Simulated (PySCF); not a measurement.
Gas-phase reaction: Sb(CH3)3 + 3 CCl2 ⇌ SbCl5 + C4H6 (butadiene) + C2H3Cl

Computed with PySCF and rigid-rotor harmonic-oscillator thermochemistry at 1 bar. † marks an energy on the PBE0/def2-TZVP geometry and frequencies; other levels use their own. CCSD(T) freezes the core. All species are closed-shell singlets. B3LYP is the form with VWN-RPA correlation. Sb: scalar-relativistic def2 core potential, no spin-orbit coupling. CCSD(T) isn't extrapolated to the basis-set limit. The harmonic model lacks anharmonicity and excited electronic states, which grow with temperature; levels with a mode under 35 cm⁻¹ are left out. Internal rotation in C4H6 (butadiene) is treated as a harmonic vibration of one conformer, which makes the entropy rough. Soft modes under 120 cm⁻¹ make the harmonic entropy rough for Sb(CH3)3, SbCl5. Warning, large T1 diagnostic: CCl2 (CCSD(T)/def2-SVP†).

| level | ΔE electronic, kJ | ΔH°(298 K), kJ | ΔS°(298 K), J/K | ΔG°(800 K), kJ |
|---|---|---|---|---|
| B3LYP/def2-TZVP† | -976 | -945 | -206 | -779 |
| CCSD(T)/def2-SVP† | -1014 | -984 | -206 | -817 |
| M06-2X/def2-TZVP† | -1042 | -1012 | -206 | -845 |
| PBE/def2-SVP | -992 | -962 | -204 | -798 |
| PBE0/def2-SVP† | -1043 | -1012 | -206 | -846 |
| PBE0/def2-TZVP | -997 | -967 | -206 | -801 |
| LDA/def2-TZVP† | -1022 | -991 | -206 | -825 |
| ωB97M-V/def2-TZVP† | -989 | -958 | -206 | -792 |
| ωB97X-V/def2-TZVP† | -998 | -968 | -206 | -802 |
ΔH° is lowest at PBE0/def2-SVP† and highest at B3LYP/def2-TZVP†. No reference value is set beside these.
